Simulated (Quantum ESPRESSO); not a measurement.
## Input and output of a self-consistent single point for ScAl3 (Pm-3m, 4 atoms in the cell) (Quantum ESPRESSO)

Computed with PBE, GBRV 1.5 ultrasoft (PBE) pseudopotentials (plane waves; Quantum ESPRESSO 7.5).

This input was run:

```fortran
&control
  calculation = 'scf'
  outdir = './tmp/'
  pseudo_dir = './'
  tprnfor = .true.
  tstress = .true.
/
&system
  ibrav = 0
  nat = 4
  ntyp = 2
  ecutwfc = 50
  ecutrho = 400
  occupations = 'smearing'
  smearing = 'methfessel-paxton'
  degauss = 0.0036749
/
&electrons
  conv_thr = 1.0d-10
/
ATOMIC_SPECIES
Sc    44.9559  sc_pbe_v1.uspp.F.UPF
Al    26.9815  al_pbe_v1.uspp.F.UPF
CELL_PARAMETERS angstrom
   4.0878100000     0.0000000000     0.0000000000
   0.0000000000     4.0878100000     0.0000000000
   0.0000000000     0.0000000000     4.0878100000
ATOMIC_POSITIONS crystal
Sc    0.0000000000    0.0000000000    0.0000000000
Al    0.5000000000    0.0000000000    0.5000000000
Al    0.0000000000    0.5000000000    0.5000000000
Al    0.5000000000    0.5000000000    0.0000000000
K_POINTS automatic
7 7 7  0 0 0
```

Output, abridged:

```
     Message from routine setup:
     using ibrav=0 with symmetry is DISCOURAGED, use correct ibrav instead
     G-vector sticks info
     --------------------
     sticks:   dense  smooth     PW     G-vecs:    dense   smooth      PW
     Sum        1893     949    285                62213    22119    3575

     bravais-lattice index     =            0
     lattice parameter (alat)  =       7.7248  a.u.
     unit-cell volume          =     460.9658 (a.u.)^3
     number of atoms/cell      =            4
     number of atomic types    =            2
     number of electrons       =        20.00
     number of Kohn-Sham states=           14
     kinetic-energy cutoff     =      50.0000  Ry
     charge density cutoff     =     400.0000  Ry
     scf convergence threshold =      1.0E-10
     mixing beta               =       0.7000
     number of iterations used =            8  plain     mixing
     Exchange-correlation= SLA  PW   PBE  PBE
                           (   1   4   3   4   0   0   0)

     crystal axes: (cart. coord. in units of alat)
               a(1) = (   1.000000   0.000000   0.000000 )
               a(2) = (   0.000000   1.000000   0.000000 )
               a(3) = (   0.000000   0.000000   1.000000 )

     reciprocal axes: (cart. coord. in units 2 pi/alat)
               b(1) = (  1.000000  0.000000  0.000000 )
               b(2) = (  0.000000  1.000000  0.000000 )
               b(3) = (  0.000000  0.000000  1.000000 )

     ./sc_pbe_v1.uspp.F.UPF
     Pseudo is Ultrasoft + core correction, Zval = 11.0
     Using radial grid of  849 points,  6 beta functions with:
     Q(r) pseudized with  6 coefficients,  rinner =    1.200   1.200   1.200
                                                       1.200   1.200

     ./al_pbe_v1.uspp.F.UPF
     Pseudo is Ultrasoft + core correction, Zval =  3.0
     Using radial grid of  893 points,  3 beta functions with:
     Q(r) pseudized with  8 coefficients,  rinner =    0.900   0.900   0.900
                                                       0.900   0.900

     atomic species   valence    mass     pseudopotential
     Sc               11.00    44.95590     Sc( 1.00)
     Al                3.00    26.98150     Al( 1.00)

     48 Sym. Ops., with inversion, found

   Cartesian axes

     site n.     atom                  positions (alat units)
         1        Sc     tau(   1) = (   0.0000000   0.0000000   0.0000000  )
         2        Al     tau(   2) = (   0.5000000   0.0000000   0.5000000  )
         3        Al     tau(   3) = (   0.0000000   0.5000000   0.5000000  )
         4        Al     tau(   4) = (   0.5000000   0.5000000   0.0000000  )

     number of k points=    20  Methfessel-Paxton smearing, width (Ry)=  0.0037
                       cart. coord. in units 2pi/alat
        k(    1) = (   0.0000000   0.0000000   0.0000000), wk =   0.0058309
        k(    2) = (   0.0000000   0.0000000   0.1428571), wk =   0.0349854
        k(    3) = (   0.0000000   0.0000000   0.2857143), wk =   0.0349854
   [... 17 lines left out ...]

     Dense  grid:    62213 G-vectors     FFT dimensions: (  50,  50,  50)

     Smooth grid:    22119 G-vectors     FFT dimensions: (  36,  36,  36)

     Initial potential from superposition of free atoms

     starting charge      19.9902, renormalised to      20.0000

     Self-consistent Calculation

     iteration #  1     ecut=    50.00 Ry     beta= 0.70
     Davidson diagonalization with overlap
     ethr =  1.00E-02,  avg # of iterations =  2.0

     Threshold (ethr) on eigenvalues was too large:
     Diagonalizing with lowered threshold

     Davidson diagonalization with overlap
     ethr =  2.32E-04,  avg # of iterations =  3.9

     total energy              =    -114.57083093 Ry
     estimated scf accuracy    <       0.04339027 Ry

     iteration #  2     ecut=    50.00 Ry     beta= 0.70
     Davidson diagonalization with overlap
     ethr =  2.17E-04,  avg # of iterations =  4.8

     total energy              =    -114.57160453 Ry
     estimated scf accuracy    <       0.03948119 Ry

     iteration #  3     ecut=    50.00 Ry     beta= 0.70
     Davidson diagonalization with overlap
     ethr =  1.97E-04,  avg # of iterations =  3.8

     total energy              =    -114.58085827 Ry
     estimated scf accuracy    <       0.00423560 Ry

   [... 6 blocks of this kind left out ...]

     iteration # 10     ecut=    50.00 Ry     beta= 0.70
     Davidson diagonalization with overlap
     ethr =  3.23E-12,  avg # of iterations =  3.9

     total energy              =    -114.58176251 Ry
     estimated scf accuracy    <          2.9E-10 Ry

     iteration # 11     ecut=    50.00 Ry     beta= 0.70
     Davidson diagonalization with overlap
     ethr =  1.43E-12,  avg # of iterations =  2.4

     End of self-consistent calculation

          k = 0.0000 0.0000 0.0000 (  2777 PWs)   bands (ev):

   -39.7893 -18.4899 -18.4899 -18.4899  -0.8444   6.5916   6.5916   7.3721
     7.3721   7.3721  10.5157  10.5233  10.5233  10.5233

          k = 0.0000 0.0000 0.1429 (  2765 PWs)   bands (ev):

   -39.7891 -18.4960 -18.4894 -18.4894  -0.6568   5.3105   6.7374   7.3971
     7.3971   8.2003  10.4174  10.4174  10.5797  11.2227

   [... 18 blocks of this kind left out ...]

     the Fermi energy is     9.0593 ev

!    total energy              =    -114.58176251 Ry
     estimated scf accuracy    <          2.3E-11 Ry
     smearing contrib. (-TS)   =      -0.00003607 Ry
     internal energy E=F+TS    =    -114.58172644 Ry

     The total energy is F=E-TS. E is the sum of the following terms:
     one-electron contribution =     -43.46160277 Ry
     hartree contribution      =      28.63342484 Ry
     xc contribution           =     -26.39081817 Ry
     ewald contribution        =     -73.36273035 Ry

     convergence has been achieved in  11 iterations

     Forces acting on atoms (cartesian axes, Ry/au):

     atom    1 type  1   force =     0.00000000    0.00000000    0.00000000
   [... zero for the other atoms too ...]

     Total force =     0.000000     Total SCF correction =     0.000000

          total   stress  (Ry/bohr**3)                   (kbar)     P=        9.63
   0.00006545   0.00000000   0.00000000            9.63        0.00        0.00
   0.00000000   0.00006545   0.00000000            0.00        9.63        0.00
   0.00000000   0.00000000   0.00006545            0.00        0.00        9.63

   JOB DONE.
```

The run converged in 11 iterations.

The starting cell comes from a database of computed structures (which also holds hypothetical and non-ambient phases and stackings), without a prior relaxation at this level.
